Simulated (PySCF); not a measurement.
Gas-phase reaction: InCl₃ + 2 H → InH₂Cl + 2 Cl

Method: PySCF energies plus ideal-gas RRHO corrections (1 bar). † marks an energy on the PBE0/def2-TZVP geometry and frequencies. MP2 freezes the core. Open shells (unrestricted): H (multiplicity 2), Cl (multiplicity 2, electronic degeneracy 6); the rest are closed-shell singlets. Spin-orbit splitting is ignored; it lowers the true energy and changes the entropy of Cl. In: scalar-relativistic def2 core potential, no spin-orbit coupling. InH₂Cl: computed as isolated molecules; such fragments, hydroxides, amides, oligomers or adducts are transient or little studied in the gas. MP2 isn't extrapolated to the basis-set limit; its ΔH°(298 K) is 201.4 kJ in def2-SVP and 217.6 kJ in def2-TZVPP. The harmonic model lacks anharmonicity and excited electronic states, which grow with temperature; levels with a mode under 35 cm⁻¹ are left out. Soft modes under 120 cm⁻¹ make the harmonic entropy rough for InCl₃.

ΔH° and ΔS° at 298 K: BLYP/def2-TZVP† 141 kJ, 42 J/K; M06-2X/def2-TZVP† 202 kJ, 42 J/K; MP2/def2-TZVPP† 218 kJ, 42 J/K; PBE0/def2-SVP† 183 kJ, 42 J/K.

Task: With the heat capacities included, give log10 K (1 bar) at 1000, 1200, 1400, 1600, 2500 K from BLYP/def2-TZVP†, M06-2X/def2-TZVP†, MP2/def2-TZVPP†, PBE0/def2-SVP†.

Result: 
| T (K) | BLYP/def2-TZVP† | M06-2X/def2-TZVP† | MP2/def2-TZVPP† | PBE0/def2-SVP† |
|---|---|---|---|---|
| 1000 | -5.6 | -8.8 | -9.6 | -7.8 |
| 1200 | -4.5 | -7.1 | -7.8 | -6.3 |
| 1400 | -3.7 | -5.9 | -6.5 | -5.2 |
| 1600 | -3.1 | -5.0 | -5.6 | -4.4 |
| 2500 | -1.6 | -2.8 | -3.2 | -2.4 |
